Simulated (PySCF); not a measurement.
Constitutional and geometric isomers with formula C2H2Cl2. All species are isolated molecules in the gas phase. Strings in code marks are SMILES.

The HOMO from two functionals at the same geometries (r2SCAN-D4/def2-TZVP), both in PySCF: PBE-D3(BJ)/def2-TZVP and r2SCAN-D4/def2-TZVP. 

```
species      PBE-D3(BJ)/def2-TZVP (eV)  r2SCAN-D4/def2-TZVP (eV)
-----------  -------------------------  ------------------------
`C=C(Cl)Cl`                      -6.41                     -6.65
`Cl/C=C/Cl`                      -6.17                     -6.41
`Cl/C=C\Cl`                      -6.19                     -6.43
```

Over these rows, drawn at random from the members with no instability flagged (it was tested for open shells, ions and some series alone), PBE minus r2SCAN-D4: mean +0.24 eV, from +0.24 eV to +0.24 eV.
